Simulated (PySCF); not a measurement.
Gas-phase reaction: 3 (CH3)3N + 2 C3H8 = 3 CH3NH2 + 4 C3H7 (n-propyl)

Computed with PySCF (xtb for GFN2) and rigid-rotor harmonic-oscillator thermochemistry at 1 bar. † marks an energy on the PBE0/def2-TZVP geometry and frequencies; other levels use their own. 6-31G* has spherical d functions here. Open shells (unrestricted): C3H7 (n-propyl) (multiplicity 2); the rest are closed-shell singlets. GFN2 has no spin-polarisation term. No R ln 2 is added for the mirror-image form of C3H7 (n-propyl). The harmonic model lacks anharmonicity and excited electronic states, which grow with temperature; levels with a mode under 35 cm⁻¹ are left out. Internal rotation in (CH3)3N, C3H8, CH3NH2, C3H7 (n-propyl) is treated as a harmonic vibration of one conformer, which makes the entropy rough. Warning, point group unlike the PBE0 one: C3H7 (n-propyl) (GFN2-xTB).

| level | ΔE electronic, kJ | ΔH°(298 K), kJ | ΔS°(298 K), J/K | ΔG°(1600 K), kJ |
|---|---|---|---|---|
| GFN2-xTB | 1092 | 1046 | 493 | 238 |
| HF/6-31G* | 471 | 420 | 463 | -346 |
| PBE/def2-SVP | 702 | 662 | 468 | -104 |
| PBE0/def2-QZVP† | 620 | 579 | 473 | -198 |
| PBE0/def2-SVP† | 681 | 640 | 473 | -137 |
ΔH° is lowest at HF/6-31G* and highest at GFN2-xTB. No reference value is set beside these.
